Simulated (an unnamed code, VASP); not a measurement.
# Hf16O31 in two plane-wave programs, part 2 of 2

Wanted: the spread between two codes on one cell, functional and k mesh. The structure shown is the end of the VASP relaxation below.

VASP 6.6.1 and the unnamed code.

So far: Starting point; VASP: relaxation, PBEsol.

### 3. The unnamed code: single point, PBEsol

Level of this step: the unnamed code beside VASP: Kohn-Sham DFT, plane waves, PBEsol (unnamed code).

The unnamed code runs on its default PAW (the set named soft_2) files.

The same cell, functional, mesh and smearing now go to the unnamed code, which takes its cutoff from its data sets.

Contents of input.yaml:

```yaml
crystal:
  lattice:
    - [-5.96735314, 5.15509311, 5.20139824]
    - [4.210368, -5.15509311, 5.15304292]
    - [5.96735314, 5.15509311, -5.20139824]
  atoms:
    - { symbol: Hf, position: [0.58221185, 0.4922431, 0.36644325] }
    - { symbol: Hf, position: [0.08051359, 0.99132833, 0.36772066] }
    - { symbol: Hf, position: [0.0806978, 0.49071354, 0.86674715] }
    - { symbol: Hf, position: [0.58094918, 0.99209417, 0.86789663] }
    - { symbol: Hf, position: [0.87381718, 0.7581576, 0.84051599] }
    - { symbol: Hf, position: [0.3737625, 0.25840411, 0.83980891] }
    - { symbol: Hf, position: [0.37328084, 0.75740895, 0.33917767] }
    - { symbol: Hf, position: [0.87345466, 0.25703972, 0.33895922] }
    - { symbol: Hf, position: [0.41847456, 0.50729113, 0.63350259] }
    - { symbol: Hf, position: [0.9163925, 0.00527667, 0.6311755] }
    - { symbol: Hf, position: [0.91677205, 0.50621914, 0.1319671] }
    - { symbol: Hf, position: [0.41724459, 0.0069731, 0.13245305] }
    - { symbol: Hf, position: [0.12539432, 0.24171247, 0.16051313] }
    - { symbol: Hf, position: [0.6256563, 0.74270119, 0.16222583] }
    - { symbol: Hf, position: [0.62462387, 0.24151616, 0.66037458] }
    - { symbol: Hf, position: [0.12460219, 0.74144332, 0.66026234] }
    - { symbol: O, position: [0.00115998, 0.9555405, 0.11761278] }
    - { symbol: O, position: [0.00014604, 0.45532027, 0.61637599] }
    - { symbol: O, position: [0.50438238, 0.95446032, 0.61700481] }
    - { symbol: O, position: [0.66062625, 0.79369458, 0.79945976] }
    - { symbol: O, position: [0.15935929, 0.29304238, 0.79418489] }
    - { symbol: O, position: [0.15981357, 0.7937328, 0.29542615] }
    - { symbol: O, position: [0.66022707, 0.29321244, 0.29431667] }
    - { symbol: O, position: [0.49431379, 0.54173171, 0.8812688] }
    - { symbol: O, position: [0.99633863, 0.04374044, 0.88333754] }
    - { symbol: O, position: [0.99613959, 0.54376102, 0.38267953] }
    - { symbol: O, position: [0.49781865, 0.04322268, 0.38272823] }
    - { symbol: O, position: [0.3371157, 0.20414092, 0.20290705] }
    - { symbol: O, position: [0.8380082, 0.70481437, 0.20344408] }
    - { symbol: O, position: [0.83749046, 0.2037652, 0.70234819] }
    - { symbol: O, position: [0.33725594, 0.70519911, 0.70187168] }
    - { symbol: O, position: [0.85681021, 0.71694222, 0.59241701] }
    - { symbol: O, position: [0.3610049, 0.21212556, 0.59346785] }
    - { symbol: O, position: [0.36223749, 0.71388108, 0.09580559] }
    - { symbol: O, position: [0.86118358, 0.21399377, 0.09457058] }
    - { symbol: O, position: [0.38493711, 0.54022436, 0.39852256] }
    - { symbol: O, position: [0.87562413, 0.03267743, 0.39748694] }
    - { symbol: O, position: [0.87951819, 0.53460934, 0.89756194] }
    - { symbol: O, position: [0.37895032, 0.03498239, 0.89719403] }
    - { symbol: O, position: [0.13788565, 0.28573017, 0.40594206] }
    - { symbol: O, position: [0.50054429, 0.45669428, 0.11786919] }
    - { symbol: O, position: [0.63684664, 0.28485822, 0.9051302] }
    - { symbol: O, position: [0.1366965, 0.78442767, 0.9046914] }
    - { symbol: O, position: [0.61980336, 0.46430324, 0.60348719] }
    - { symbol: O, position: [0.11905427, 0.96353941, 0.60255576] }
    - { symbol: O, position: [0.11889601, 0.46339414, 0.10246578] }
    - { symbol: O, position: [0.61869214, 0.96407677, 0.10215474] }
hamiltonian:
  xc: pbesol
  pseudopotentials: { kind: paw }
kpoints:
  mp_grid: { grid: [2, 2, 2] }
scf:
  occupations: { method: gaussian, width: 0.05 }
  n_extra_bands: 15
output:
  forces: true
  eigenvalues: true
```

Started as:

```sh
> dft run input.yaml --threads 8 --pin off --max-ram 18432MiB --backend cpu --events-out ev --progress --plain --runs-dir out
```

Numbers of over 12 decimals in the logs are rounded to 6 here.

The program printed:

```text
scf.n_extra_bands = 15 over 301 filled bands (N_el = 602.0): the run solves 316 bands
Engine: dft, aarch64-unknown-linux-gnu
Pseudopotentials: kind: paw
Pseudopotential: Hf, paw, valence charge 26, recommended cutoff 420 eV (normal), Hf.paw
Pseudopotential: O, paw, valence charge 6, recommended cutoff 420 eV (normal), O.paw
Functional definition: PBEsol
  exchange = pbesol_x
  correlation = pbesol_c
Crystal: 47 atoms, lattice volume = 542.830 Å³
Basis set: ecut = 420 eV, 10581 PW (Γ), exchange–correlation on 128×120×128 points (8 copies of the dense FFT grid, shifted against one another)
Bands: 316, of which v1, the nominal top of the filled ones, is band 301 counted from 1 (300 counted from 0)
Symmetry: 1 space group operations
Space group: P1 (ITA 1), of the structure as read, at distance tolerance 8.2e-5 Å
k-points: 8
Non-local potential: Hf, projectors of the file, l = 0: 3, l = 1: 2, l = 2: 2, l = 3: 3
Non-local potential: O, projectors of the file, l = 0: 2, l = 1: 2, l = 2: 1
PAW form: soft (Blöchl's): semilocal exchange-correlation on the pseudo side does not see the compensation charge
PAW frozen core: Hf, regenerated for the run's functional, and the local potential with it (the file was generated under x = pbe(κ = 0.804, μ = 0.219515), c = pbe(β = 0.066725))
PAW frozen core: O, regenerated for the run's functional, and the local potential with it (the file was generated under x = pbe(κ = 0.804, μ = 0.219515), c = pbe(β = 0.066725))
PAW one-centre angular grid: Hf, 590 points (default); XC on 64 Gauss nodes
PAW one-centre angular grid: O, 110 points (default); XC on 64 Gauss nodes
Initial density: superposition of atomic densities (neutral atoms: chi_scale 0, normalization atom), corrected by the library's trained network
Initial wavefunctions: pseudopotential atomic-orbital guess
Functional: x = pbesol(κ = 0.804, μ = 0.123457), c = pbesol(β = 0.046)
SCF iter   1: F=—  HF=-267040.299097 eV  |F-HF|=—  |Δ(HF+E_count)|=         —  Δρ=1.78e-2  dr2=1.55e0  ethr=1.77e-3  ⟨swp⟩=4.9  Hψ=8412  notcnv=0
preconditioner: auto → Resta (q_TF=auto, 2.776 Å⁻¹)  ε∞=6.4  [insulator: Δε(μ)=1.192 eV  Ē_g=16.310 eV  σ=0.050 eV  W_gap=1.00  n_scr=202 (ndim 8)  ℏωp=38.1 eV  f_vac=0.072  D(μ)=0.00/eV (n_scr^D=0)  ε∞_Penn≈6.4]
SCF iter   2: F=—  HF=-267039.923081 eV  |F-HF|=—  |Δ(HF+E_count)|=   3.76e-1  Δρ=3.33e-3  dr2=1.06e-1  ethr=2.57e-4  ⟨swp⟩=2.0  Hψ=5095  notcnv=0  defer=66
SCF iter   3: F=—  HF=-267039.908955 eV  |F-HF|=—  |Δ(HF+E_count)|=   1.41e-2  Δρ=1.86e-3  dr2=4.02e-2  ethr=1.76e-5  ⟨swp⟩=2.0  Hψ=4392  notcnv=0  defer=66
SCF iter   4: F=—  HF=-267039.903156 eV  |F-HF|=—  |Δ(HF+E_count)|=   5.80e-3  Δρ=6.93e-4  dr2=3.59e-3  ethr=6.68e-6  ⟨swp⟩=3.0  Hψ=4505  notcnv=0  defer=66
SCF iter   5: F=—  HF=-267039.900105 eV  |F-HF|=—  |Δ(HF+E_count)|=   3.05e-3  Δρ=3.09e-4  dr2=6.50e-4  ethr=5.97e-7  ⟨swp⟩=2.0  Hψ=5624  notcnv=0  defer=66
SCF iter   6: F=—  HF=-267039.900027 eV  |F-HF|=—  |Δ(HF+E_count)|=   7.80e-5  Δρ=8.28e-5  dr2=4.66e-5  ethr=1.08e-7  ⟨swp⟩=3.0  Hψ=4782  notcnv=0  defer=66
SCF iter   7: F=—  HF=-267039.899327 eV  |F-HF|=—  |Δ(HF+E_count)|=   7.01e-4  Δρ=6.99e-5  dr2=2.27e-5  ethr=7.75e-9  ⟨swp⟩=3.0  Hψ=4878  notcnv=0  defer=66
SCF iter   8: F=—  HF=-267039.899323 eV  |F-HF|=—  |Δ(HF+E_count)|=   4.18e-6  Δρ=1.61e-5  dr2=1.66e-6  ethr=3.77e-9  ⟨swp⟩=2.0  Hψ=4355  notcnv=0  defer=66
SCF iter   9: F=—  HF=-267039.899323 eV  |F-HF|=—  |Δ(HF+E_count)|=   5.42e-7  Δρ=5.99e-6  dr2=2.27e-7  ethr=2.76e-10  ⟨swp⟩=2.0  Hψ=4870  notcnv=0  defer=66
SCF iter  10: F=—  HF=-267039.899323 eV  |F-HF|=—  |Δ(HF+E_count)|=   3.70e-8  Δρ=3.90e-6  dr2=9.08e-8  ethr=1.66e-11  ⟨swp⟩=10.4  Hψ=11582  notcnv=0
SCF iter  11: F=-267039.899323 eV  HF=-267039.899323 eV  |F-HF|=8.50e-9  |Δ(HF+E_count)|=   5.89e-8  Δρ=1.44e-6  dr2=1.72e-8  ethr=1.51e-11  ⟨swp⟩=4.9  Hψ=8444  notcnv=0
SCF 1 converged in 11 iterations: F = -267039.899323 eV  dr2 = 1.72e-8
  greatest PAW one-centre occupation: 0.999 electrons in one spin orbital (limit 2), on the Hf atom at site 5 (counted from 0), in its partial waves of l = 3
SCF converged after 11 iterations
Free energy (F): -267039.899323 eV
Harris-Foulkes:  -267039.899323 eV  (|F-HF|=8.50e-9)
Internal energy: -267039.899323 eV  (E = F + TS)
E sigma→0 (E₀):  -267039.899323 eV
Fermi energy:    17.355969 eV
--- Per-component energies (eV) ---
  E_band       = 90.281054
  E_kinetic    = 12187.321014
  E_local      = -97974.730772  (includes V_loc(G=0)·N_el)
  E_nonlocal   = -18294.736036
  E_hartree    = 44854.222771
  E_xc         = -7025.972997
  E_vxc        = -7160.739035  (∫ρ·V_xc dr)
  E_paw        = -113640.472960  (= ΣΔE_a)
  E_vpaw       = 21624.628942  (= ΣTr[D̂ρ^β])
  E_aug_tail   = 0.076706  (compensation charges beyond the density's cutoff)
  E_ewald      = -87166.718439
  E_core_change = 21.111390  (= ΣΔE_core)
  E_smearing   = -0.000000  (= −TS)
  E_closure    = -0.000000  (closes the sum)
  Σ components = -267039.899323   (vs F -267039.899323, Δ=0.00e0)
--- Forces (eV/Å), atoms counted from 1 ---
  atom   1  Hf     0.05004119    -0.04420878     0.18160847
  atom   2  Hf    -0.04005755     0.01211055     0.10372525
  atom   3  Hf    -0.00794105     0.03868474     0.10583595
  atom   4  Hf    -0.04881227     0.01867174     0.10561413
  atom   5  Hf    -0.00792577     0.03084921    -0.09798648
  atom   6  Hf     0.01567916     0.05901447    -0.09261719
  atom   7  Hf    -0.03352779     0.11357775    -0.02520963
  atom   8  Hf    -0.01175415     0.05502773    -0.08398448
  atom   9  Hf     0.03613652    -0.02684730    -0.08238961
  atom  10  Hf     0.01462838    -0.07778234    -0.12788651
  atom  11  Hf     0.04859411    -0.02903316    -0.07805401
  atom  12  Hf     0.02252867    -0.00852158    -0.09195811
  atom  13  Hf    -0.00704682    -0.06998501     0.09096669
  atom  14  Hf     0.07256390     0.02019005     0.01610652
  atom  15  Hf    -0.01369603    -0.04439358     0.08610301
  atom  16  Hf    -0.01433441    -0.06259927     0.07754646
  atom  17  O     -0.01303023     0.00876136    -0.04816152
  atom  18  O     -0.00078037    -0.01108855    -0.05035923
  atom  19  O     -0.00372866     0.00428976    -0.04601329
  atom  20  O     -0.00123383    -0.01341861     0.06255423
  atom  21  O      0.02117881    -0.00828145     0.03161449
  atom  22  O      0.01015725     0.00116476     0.04943055
  atom  23  O      0.01446104     0.00041928     0.03768644
  atom  24  O      0.01377198     0.00155866     0.04945563
[...]
atom  40  O      0.02931239     0.01296199     0.02694884
  atom  41  O      0.01593009     0.01111321    -0.06469907
  atom  42  O      0.02077833     0.01924600     0.01771618
  atom  43  O      0.02216422     0.02549830     0.03443357
  atom  44  O     -0.04289056     0.02272792    -0.03861731
  atom  45  O     -0.03839340     0.00816585    -0.03122772
  atom  46  O     -0.03311798     0.00397605    -0.04106458
  atom  47  O     -0.04834706     0.01362229    -0.02016289
  max |Σ_I F_I| component: 3.46e-5 eV/Å
--- Band table (eV; the first three rows and the last of 8) ---
  k-point 0: bands = [... 297 lower, 13.6894, 13.9497, 14.1968, 16.4650, 18.3213, 18.4545, 18.6537, 18.7443, ... 11 higher]
  k-point 1: bands = [... 297 lower, 13.7276, 13.8705, 13.8839, 16.5519, 18.3403, 18.5441, 18.6379, 18.6747, ... 11 higher]
  k-point 2: bands = [... 297 lower, 13.7783, 14.0568, 14.0605, 16.6080, 18.2253, 18.4028, 18.6405, 18.7884, ... 11 higher]
  k-point 7: bands = [... 297 lower, 13.7360, 13.7650, 14.1024, 16.6024, 18.0951, 18.4012, 18.6643, 18.7480, ... 11 higher]
```

Elapsed: 41 s, on 8 threads of Arm Neoverse N1, shared host; peak memory 5.9 GiB.

### 4. Side by side

Known differences besides the potentials themselves: the data sets hold 602 valence electrons in the unnamed code (default PAW (the set named soft_2) files) and 250 in VASP; the cutoff is 420 eV in the unnamed code and 400 eV in VASP (PREC = Normal, projectors in real space); the unnamed code makes its cores anew for this functional, VASP keeps those of its PBE data sets. Total energies have different zeros and are not compared.

The two programs side by side:

```csv
quantity,unnamed code,VASP,difference
gap on the k mesh (eV),1.478,1.470,+0.008
```

At this near-relaxed geometry the largest component of a force difference is 167 meV/Å. A gap on the mesh is an upper bound, since the band edges may lie between its points; neither run holds spin-orbit coupling, which can move the band edges of a compound of Hf. VASP's last cycles still show a density residual of 4e-03, so its state may not be settled.

### 5. What the set-up changes

Further runs change the set-up of one program: the unnamed code's method, potentials or start, or VASP's data sets, cutoff or form of LDA. The table gives the unnamed code less VASP for each quantity, since a change that brings one quantity closer may part another.

```
                                        run  r.m.s. force difference (meV/Å)  gap on the k mesh (eV)
                                   as above                               44                  0.0080
                       cores kept as stored                               45                  0.0077
   unnamed's larger PAW set (cutoff 900 eV)                               45                  0.0056
norm-conserving potentials (cutoff 1143 eV)                               51                   0.031
```

Wall times of the further runs, in the table's order: the unnamed code 41 s, the unnamed code 2.4 min and the unnamed code 1.7 min, on 8 threads of Arm Neoverse N1, shared host.

### 6. Outcome

| Property | Result |
| --- | --- |
| r.m.s. force difference (single point, PBEsol) | 44 meV/Å |

**Reading.** The r.m.s. force difference is 44 meV/Å (single point, PBEsol), beyond the 12 meV/Å picked in this series as the mark of a large difference. Single point, PBEsol, the unnamed code's larger PAW set (cutoff 900 eV): the difference in gap on the k mesh goes from 0.0080 to 0.0056 eV. Single point, PBEsol, norm-conserving potentials (cutoff 1143 eV): the difference in gap on the k mesh goes from 0.0080 to 0.031 eV. Such differences can come from data sets, numerical settings and the points named under the comparisons, not from the functional's error against experiment.

[Lines on the potential files, build, host, timing and source positions are cut from VASP's logs without a mark.]

[Logs are printed without paths, hosts, clocks, repeated set-up lines and the standing remarks that a program may print on its own settings, such as how far it seeks lower states.]

[Hosts, paths, dates, database ids (printed as entryN), source tags and the programs' standing remarks are cut or masked in the printed files.]
